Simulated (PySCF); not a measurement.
Gas-phase reaction: 3 CH3CF3 + 3 C2HF → 2 C2F6 + 4 C2H3 (vinyl)

Computed with PySCF and rigid-rotor harmonic-oscillator thermochemistry at 1 bar. † marks an energy on the PBE0/def2-TZVP geometry and frequencies; other levels use their own. 6-31G* has spherical d functions here. Open shells (unrestricted): C2H3 (vinyl) (multiplicity 2); the rest are closed-shell singlets. B3LYP is the form with VWN-RPA correlation.

| level | ΔH°(298 K), kJ |
|---|---|
| B3LYP/6-31G* | 388 |
| M06-2X/def2-TZVP† | (withheld) |
| PBE0/def2-QZVP† | (withheld) |
| PBE0/def2-SVP† | (withheld) |
| r2SCAN/def2-TZVP† | 340 |
| ωB97X-V/def2-TZVP† | 424 |

Task: What belongs in the gaps?

Result: 
- M06-2X/def2-TZVP†, ΔH°(298 K), kJ: 451
- PBE0/def2-QZVP†, ΔH°(298 K), kJ: 399
- PBE0/def2-SVP†, ΔH°(298 K), kJ: 387
